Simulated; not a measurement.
System: interstitial K in KBr (Fm-3m) (charge state +1). Computed with PBE, PAW (plane waves to 420 eV).

Input file (the listed images of the starting path are left out):

Input for a build of the program from before 0.2:
```yaml
crystal:
  lattice:
    - [13.40156246, 0.0, 0.0]
    - [0.0, 13.40156246, 0.0]
    - [0.0, 0.0, 13.40156246]
  atoms:
    - { symbol: K, position: [-0.00008452, 0.00012282, -0.00014115] }
    - { symbol: K, position: [-0.00299739, -0.00292554, 0.50034531] }
    - { symbol: K, position: [-0.00291901, 0.50056776, -0.003042] }
    - { symbol: K, position: [-0.0020818, 0.50131161, 0.50123454] }
    - { symbol: K, position: [0.50039654, -0.0028165, -0.00304443] }
    - { symbol: K, position: [0.50127212, -0.00211588, 0.50122101] }
    - { symbol: K, position: [0.50136984, 0.5014825, -0.00215884] }
    - { symbol: K, position: [0.52156161, 0.52165373, 0.52164035] }
    - { symbol: Br, position: [0.25088721, 0.00122577, 0.00097619] }
    - { symbol: Br, position: [0.2499116, -0.00377564, 0.50027906] }
    - { symbol: Br, position: [0.24998294, 0.50052264, -0.00385133] }
    - { symbol: Br, position: [0.24635596, 0.50416564, 0.50406549] }
    - { symbol: Br, position: [0.74943036, 0.00113291, 0.00092408] }
    - { symbol: Br, position: [0.74933029, 0.00111302, 0.49947279] }
    - { symbol: Br, position: [0.74942359, 0.49966848, 0.00106618] }
    - { symbol: Br, position: [0.75430676, 0.50048994, 0.50046067] }
    - { symbol: K, position: [-0.00209667, 0.2493112, 0.24910644] }
    - { symbol: K, position: [-0.00297137, 0.2500383, 0.75335937] }
    - { symbol: K, position: [-0.00296769, 0.75356043, 0.2498169] }
    - { symbol: K, position: [-0.00010511, 0.7504993, 0.75027069] }
    - { symbol: K, position: [0.52134013, 0.22908302, 0.2289356] }
    - { symbol: K, position: [0.50125372, 0.2491752, 0.75263006] }
    - { symbol: K, position: [0.50129119, 0.75279686, 0.24897402] }
    - { symbol: K, position: [0.50033155, 0.75355464, 0.75333123] }
    - { symbol: Br, position: [0.24656834, 0.2466424, 0.24647778] }
    - { symbol: Br, position: [0.24992356, 0.2500302, 0.75411065] }
    - { symbol: Br, position: [0.24992982, 0.75433372, 0.24979003] }
    - { symbol: Br, position: [0.25081883, 0.74939739, 0.74916655] }
    - { symbol: Br, position: [0.7541997, 0.2501868, 0.25005439] }
    - { symbol: Br, position: [0.74932188, 0.25101694, 0.74942794] }
    - { symbol: Br, position: [0.74934896, 0.7495728, 0.250828] }
    - { symbol: Br, position: [0.74938349, 0.74955881, 0.74936666] }
    - { symbol: K, position: [0.24905584, -0.00198407, 0.24898268] }
    - { symbol: K, position: [0.24992345, -0.00288259, 0.75323312] }
    - { symbol: K, position: [0.2291678, 0.52132585, 0.22908495] }
    - { symbol: K, position: [0.24906517, 0.50133994, 0.75252789] }
    - { symbol: K, position: [0.75336863, -0.00277229, 0.24996716] }
    - { symbol: K, position: [0.75032238, 0.00011181, 0.75040235] }
    - { symbol: K, position: [0.75265419, 0.50153097, 0.24910563] }
    - { symbol: K, position: [0.75341178, 0.50046916, 0.75344503] }
    - { symbol: Br, position: [0.00106687, 0.00129858, 0.25079501] }
    - { symbol: Br, position: [0.00082592, 0.00098738, 0.74939695] }
    - { symbol: Br, position: [-0.00375617, 0.50061731, 0.24987759] }
    - { symbol: Br, position: [0.00105342, 0.49955263, 0.74926843] }
    - { symbol: Br, position: [0.50038897, -0.00369019, 0.2498903] }
    - { symbol: Br, position: [0.49941468, 0.00116979, 0.74928505] }
    - { symbol: Br, position: [0.50432128, 0.50453861, 0.24605445] }
    - { symbol: Br, position: [0.50039421, 0.50057195, 0.75433558] }
    - { symbol: K, position: [0.24913471, 0.2492271, -0.00216682] }
    - { symbol: K, position: [0.22915918, 0.22916184, 0.52110126] }
    - { symbol: K, position: [0.24997819, 0.75348081, -0.00312349] }
    - { symbol: K, position: [0.24907346, 0.75259443, 0.501102] }
    - { symbol: K, position: [0.75343175, 0.25018226, -0.00289051] }
    - { symbol: K, position: [0.75264807, 0.24913737, 0.50138597] }
    - { symbol: K, position: [0.75041728, 0.75061845, -0.00011274] }
    - { symbol: K, position: [0.75340771, 0.75348959, 0.50031827] }
    - { symbol: Br, position: [0.00113755, 0.25104532, 0.00109759] }
    - { symbol: Br, position: [-0.00377185, 0.24998885, 0.50041586] }
    - { symbol: Br, position: [0.00089694, 0.74964916, 0.000743] }
    - { symbol: Br, position: [0.00105576, 0.74936419, 0.49933556] }
    - { symbol: Br, position: [0.50046059, 0.25011507, -0.00385229] }
    - { symbol: Br, position: [0.50429991, 0.24614174, 0.50435287] }
    - { symbol: Br, position: [0.49950539, 0.74953954, 0.00093488] }
    - { symbol: Br, position: [0.50040682, 0.75435175, 0.50032947] }
    - { symbol: K, position: [0.37587959, 0.37550383, 0.37535655] }
  symmetry: { detect: false }
basis:
  ecutwfc: 420
  ecutrho_ratio: 4
  xc_grid: 2
kpoints:
  mp_grid: { grid: [1, 1, 1] }
hamiltonian:
  xc: pbe
  dispersion: none
  pseudopotentials: { kind: paw }
total_charge: 1
scf:
  occupations: { method: fermi_dirac, width: 0.01 }
  n_bands: 281
  lower_state_search: "off"
neb:
  images: 5
  f_tol: 0.05
  max_iterations: 50
  parallel_images: "off"
  order_check: false
  initial_path:
    images:
      # ...
  final_atoms:
    - { symbol: K, position: [-0.00008452, 0.00012282, 0.00051066] }
    - { symbol: K, position: [-0.00299739, -0.00292554, 0.5000242] }
    - { symbol: K, position: [-0.00291901, 0.50056776, 0.00341151] }
    - { symbol: K, position: [-0.0020818, 0.50131161, 0.49913497] }
    - { symbol: K, position: [0.50039654, -0.0028165, 0.00341394] }
    - { symbol: K, position: [0.50127212, -0.00211588, 0.4991485] }
    - { symbol: K, position: [0.50136984, 0.5014825, 0.00252835] }
    - { symbol: K, position: [0.52156161, 0.52165373, 0.47872916] }
    - { symbol: Br, position: [0.25088721, 0.00122577, -0.00060668] }
    - { symbol: Br, position: [0.2499116, -0.00377564, 0.50009045] }
    - { symbol: Br, position: [0.24998294, 0.50052264, 0.00422084] }
    - { symbol: Br, position: [0.24635596, 0.50416564, 0.49630402] }
    - { symbol: Br, position: [0.74943036, 0.00113291, -0.00055457] }
    - { symbol: Br, position: [0.74933029, 0.00111302, 0.50089672] }
    - { symbol: Br, position: [0.74942359, 0.49966848, -0.00069667] }
    - { symbol: Br, position: [0.75430676, 0.50048994, 0.49990884] }
    - { symbol: K, position: [-0.00297137, 0.2500383, 0.24701014] }
    - { symbol: K, position: [-0.00209667, 0.2493112, 0.75126307] }
    - { symbol: K, position: [-0.00010511, 0.7504993, 0.25009882] }
    - { symbol: K, position: [-0.00296769, 0.75356043, 0.75055261] }
    - { symbol: K, position: [0.50125372, 0.2491752, 0.24773945] }
    - { symbol: K, position: [0.52134013, 0.22908302, 0.77143391] }
    - { symbol: K, position: [0.50033155, 0.75355464, 0.24703828] }
    - { symbol: K, position: [0.50129119, 0.75279686, 0.75139549] }
    - { symbol: Br, position: [0.24992356, 0.2500302, 0.24625886] }
    - { symbol: Br, position: [0.24656834, 0.2466424, 0.75389173] }
    - { symbol: Br, position: [0.25081883, 0.74939739, 0.25120296] }
    - { symbol: Br, position: [0.24992982, 0.75433372, 0.75057948] }
    - { symbol: Br, position: [0.74932188, 0.25101694, 0.25094157] }
    - { symbol: Br, position: [0.7541997, 0.2501868, 0.75031512] }
    - { symbol: Br, position: [0.74938349, 0.74955881, 0.25100285] }
    - { symbol: Br, position: [0.74934896, 0.7495728, 0.74954151] }
    - { symbol: K, position: [0.24992345, -0.00288259, 0.24713639] }
    - { symbol: K, position: [0.24905584, -0.00198407, 0.75138683] }
    - { symbol: K, position: [0.24906517, 0.50133994, 0.24784162] }
    - { symbol: K, position: [0.2291678, 0.52132585, 0.77128456] }
    - { symbol: K, position: [0.75032238, 0.00011181, 0.24996716] }
    - { symbol: K, position: [0.75336863, -0.00277229, 0.75040235] }
    - { symbol: K, position: [0.75341178, 0.50046916, 0.24692448] }
    - { symbol: K, position: [0.75265419, 0.50153097, 0.75126388] }
    - { symbol: Br, position: [0.00082592, 0.00098738, 0.25097256] }
    - { symbol: Br, position: [0.00106687, 0.00129858, 0.7495745] }
    - { symbol: Br, position: [0.00105342, 0.49955263, 0.25110108] }
    - { symbol: Br, position: [-0.00375617, 0.50061731, 0.75049192] }
    - { symbol: Br, position: [0.49941468, 0.00116979, 0.25108446] }
    - { symbol: Br, position: [0.50038897, -0.00369019, 0.75047921] }
    - { symbol: Br, position: [0.50039421, 0.50057195, 0.24603393] }
    - { symbol: Br, position: [0.50432128, 0.50453861, 0.75431506] }
    - { symbol: K, position: [0.24913471, 0.2492271, 0.00253633] }
    - { symbol: K, position: [0.22915918, 0.22916184, 0.47926825] }
    - { symbol: K, position: [0.24997819, 0.75348081, 0.003493] }
    - { symbol: K, position: [0.24907346, 0.75259443, 0.49926751] }
    - { symbol: K, position: [0.75343175, 0.25018226, 0.00326002] }
    - { symbol: K, position: [0.75264807, 0.24913737, 0.49898354] }
    - { symbol: K, position: [0.75041728, 0.75061845, 0.00048225] }
    - { symbol: K, position: [0.75340771, 0.75348959, 0.50005124] }
    - { symbol: Br, position: [0.00113755, 0.25104532, -0.00072808] }
    - { symbol: Br, position: [-0.00377185, 0.24998885, 0.49995365] }
    - { symbol: Br, position: [0.00089694, 0.74964916, -0.00037349] }
    - { symbol: Br, position: [0.00105576, 0.74936419, 0.50103395] }
    - { symbol: Br, position: [0.50046059, 0.25011507, 0.0042218] }
    - { symbol: Br, position: [0.50429991, 0.24614174, 0.49601664] }
    - { symbol: Br, position: [0.49950539, 0.74953954, -0.00056537] }
    - { symbol: Br, position: [0.50040682, 0.75435175, 0.50004004] }
    - { symbol: K, position: [0.37587959, 0.37550383, 0.62501296] }
output:
  forces: true
```

Output (shortened: later set-up and iteration lines, positions, band rows, forces cut):

```
WARN dft: RAYON_NUM_THREADS=4 ignored (pool sized by the plan → 4); use --threads N
Pseudopotentials: kind: paw
Pseudopotential: K, paw, valence charge 9
Pseudopotential: Br, paw, valence charge 7
Functional definition: PBE
NEB image 0
Crystal: 65 atoms, lattice volume = 2406.946 Å³
Basis set: ecut = 420 eV, 47089 PW (Γ), exchange–correlation on 180×180×180 points (8 copies of the dense FFT grid, shifted against one another)
Bands: 281, of which v1, the nominal top of the filled ones, is band 260 counted from 1 (259 counted from 0)
Symmetry: 1 space group operations
k-points: 1
Initial density: superposition of atomic densities (neutral atoms scaled as one to the charged cell's electrons …
Initial wavefunctions: pseudopotential atomic-orbital guess
Eigensolver: davidson (1 slots, one band per worker (no LLC map))
Functional: x = pbe(κ = 0.804, μ = 0.2195149727645171), c = pbe(β = 0.06672455060314922)
SCF iter   1: F=—  HF=-139925.221392 eV  |F-HF|=—  |Δ(HF+E_count)|=         —  Δρ=1.61e-3  dr2=8.32e-2  ethr=1.77e-3  ⟨swp⟩=7.0  Hψ=1351  notcnv=0  defer=7
all-band conjugate gradients solve this SCF's bands
preconditioner: auto → Resta (q_TF=auto, 2.113 Å⁻¹)
SCF iter   2: F=—  HF=-139925.187037 eV  |F-HF|=—  |Δ(HF+E_count)|=   3.44e-2  Δρ=5.41e-4  dr2=1.46e-2  ethr=1.60e-5  ⟨swp⟩=3.0  Hψ=613  notcnv=0  defer=16
SCF iter   3: F=—  HF=-139925.182502 eV  |F-HF|=—  |Δ(HF+E_count)|=   4.53e-3  Δρ=1.80e-4  dr2=1.07e-3  ethr=2.81e-6  ⟨swp⟩=2.0  Hψ=530  notcnv=0  defer=16
SCF iter   4: F=—  HF=-139925.182954 eV  |F-HF|=—  |Δ(HF+E_count)|=   4.51e-4  Δρ=3.25e-5  dr2=2.85e-5  ethr=2.05e-7  ⟨swp⟩=3.0  Hψ=497  notcnv=0  defer=16
SCF iter   5: F=—  HF=-139925.182948 eV  |F-HF|=—  |Δ(HF+E_count)|=   5.16e-6  Δρ=1.19e-5  dr2=4.97e-6  ethr=5.48e-9  ⟨swp⟩=2.0  Hψ=524  notcnv=0  defer=16
SCF iter   6: F=—  HF=-139925.182962 eV  |F-HF|=—  |Δ(HF+E_count)|=   1.36e-5  Δρ=3.03e-6  dr2=3.57e-7  ethr=9.56e-10  ⟨swp⟩=2.0  Hψ=492  notcnv=0  defer=16
SCF iter   7: F=-139925.182963 eV  HF=-139925.182963 eV  |F-HF|=2.31e-8  |Δ(HF+E_count)|=   6.99e-7  Δρ=8.27e-7  dr2=2.09e-8  ethr=1.92e-11  ⟨swp⟩=4.0  Hψ=1024  notcnv=0
SCF 1 converged in 7 iterations: F = -139925.182963 eV  dr2 = 2.09e-8
NSCF: frozen V_eff on 1 k-points
SCF 2 converged in 7 iterations: F = -139925.182963 eV  dr2 = 6.25e-8
NSCF: frozen V_eff on 1 k-points
SCF 3 converged in 7 iterations: F = -139925.105979 eV  dr2 = 2.64e-8
SCF 4 converged in 7 iterations: F = -139924.898156 eV  dr2 = 5.65e-8
SCF 5 converged in 7 iterations: F = -139924.694946 eV  dr2 = 4.84e-8
SCF 6 converged in 7 iterations: F = -139924.890312 eV  dr2 = 5.60e-8
SCF 7 converged in 7 iterations: F = -139925.101862 eV  dr2 = 6.29e-8
density extrapolation: transplant  |δρ|_rms = 1.888e-2 e/Å³  SAD shift = 1.368e-2 e/Å³
SCF 8 converged in 6 iterations: F = -139925.105853 eV  dr2 = 9.46e-8
density extrapolation: transplant  |δρ|_rms = 1.888e-2 e/Å³  SAD shift = 1.920e-2 e/Å³
SCF 9 converged in 7 iterations: F = -139924.902547 eV  dr2 = 6.45e-9
density extrapolation: transplant  |δρ|_rms = 1.888e-2 e/Å³  SAD shift = 1.881e-2 e/Å³
SCF 10 converged in 6 iterations: F = -139924.726988 eV  dr2 = 9.42e-8
density extrapolation: transplant  |δρ|_rms = 1.888e-2 e/Å³  SAD shift = 1.814e-2 e/Å³
SCF 11 converged in 6 iterations: F = -139924.901511 eV  dr2 = 9.33e-8
density extrapolation: transplant  |δρ|_rms = 1.888e-2 e/Å³  SAD shift = 1.345e-2 e/Å³
SCF 12 converged in 6 iterations: F = -139925.104872 eV  dr2 = 7.88e-8
density extrapolation: transplant  |δρ|_rms = 1.888e-2 e/Å³  SAD shift = 9.003e-3 e/Å³
SCF 13 converged in 6 iterations: F = -139925.103431 eV  dr2 = 9.33e-9
density extrapolation: transplant  |δρ|_rms = 1.888e-2 e/Å³  SAD shift = 1.655e-2 e/Å³
SCF 14 converged in 6 iterations: F = -139924.903056 eV  dr2 = 9.72e-8
density extrapolation: transplant  |δρ|_rms = 1.888e-2 e/Å³  SAD shift = 2.484e-2 e/Å³
SCF 15 converged in 7 iterations: F = -139924.736347 eV  dr2 = 6.41e-9
density extrapolation: transplant  |δρ|_rms = 1.888e-2 e/Å³  SAD shift = 1.789e-2 e/Å³
SCF 16 converged in 6 iterations: F = -139924.900793 eV  dr2 = 9.35e-8
density extrapolation: transplant  |δρ|_rms = 1.888e-2 e/Å³  SAD shift = 1.006e-2 e/Å³
SCF 17 converged in 6 iterations: F = -139925.102322 eV  dr2 = 1.16e-8
density extrapolation: transplant  |δρ|_rms = 1.888e-2 e/Å³  SAD shift = 3.078e-3 e/Å³
SCF 18 converged in 5 iterations: F = -139925.103929 eV  dr2 = 7.26e-8
density extrapolation: transplant  |δρ|_rms = 1.888e-2 e/Å³  SAD shift = 5.426e-3 e/Å³
SCF 19 converged in 6 iterations: F = -139924.904951 eV  dr2 = 5.79e-9
density extrapolation: transplant  |δρ|_rms = 1.888e-2 e/Å³  SAD shift = 8.749e-3 e/Å³
SCF 20 converged in 6 iterations: F = -139924.741418 eV  dr2 = 8.82e-9
density extrapolation: transplant  |δρ|_rms = 1.888e-2 e/Å³  SAD shift = 5.662e-3 e/Å³
SCF 21 converged in 6 iterations: F = -139924.905182 eV  dr2 = 5.59e-9
density extrapolation: transplant  |δρ|_rms = 1.888e-2 e/Å³  SAD shift = 3.063e-3 e/Å³
SCF 22 converged in 5 iterations: F = -139925.103848 eV  dr2 = 7.38e-8
NSCF: frozen V_eff on 1 k-points
NSCF: frozen V_eff on 1 k-points
NSCF: frozen V_eff on 1 k-points
NSCF: frozen V_eff on 1 k-points
NSCF: frozen V_eff on 1 k-points
SCF converged after 6 iterations
Free energy (F): -139924.741418 eV
Harris-Foulkes:  -139924.741418 eV  (|F-HF|=1.65e-8)
Internal energy: -139924.741418 eV  (E = F + TS)
E sigma→0 (E₀):  -139924.741418 eV
Fermi energy:    3.055358 eV
--- Per-component energies (eV) ---
  E_band       = -4495.212255
  E_kinetic    = 12671.764790
  E_local      = -28039.723212  (includes V_loc(G=0)·N_el)
  E_nonlocal   = 2661.589369
  E_hartree    = 9155.886974
  E_xc         = -12945.460958
  E_vxc        = -8780.860430  (∫ρ·V_xc dr)
  E_paw        = -97689.531716  (= ΣΔE_a)
  E_vpaw       = -1319.756710  (= ΣTr[D̂ρ^β])
  E_aug_tail   = -0.000121  (compensation charges beyond the density's cutoff)
  E_ewald      = -25739.266546
  E_smearing   = -0.000000  (= −TS)
  E_closure    = -0.000000  (closes the sum)
  E_deformation_potential = 9.128464  (in the stress; not in F)
  Σ components = -139924.741418   (vs F -139924.741418, Δ=0.00e0)
  [band-id]    e_kinetic+e_local+e_nonlocal+2·e_hartree+e_vxc+e_vpaw+e_augmentation_tail = -4495.212365   (vs E_band -4495.212255, Δ=-1.10e-4)
--- Band table (eV) ---
  band table: 281 of 281 bands, residual norms ≤ 1.0e-3 eV
--- NEB band (7 images, 4 band iterations, 139 SCF iterations) ---
  forward barrier  = 0.441544 eV
  backward barrier = 0.441544 eV
  lagrangian_above_aufbau_ev (what the smearing adds, to first order; not taken off the barriers): saddle image -0.000000 eV, end points -0.000000 and -0.000000 eV
  climbing image's point = of an order that was not read
  energies are F+E_penalty+E_count in eV, relative to image 0
  climbing-image geometry (image 3):
  cell:  # Å, volume = 2406.9458 Å³
    - [13.40156246, 0.0, 0.0]
    - [0.0, 13.40156246, 0.0]
    - [0.0, 0.0, 13.40156246]
```
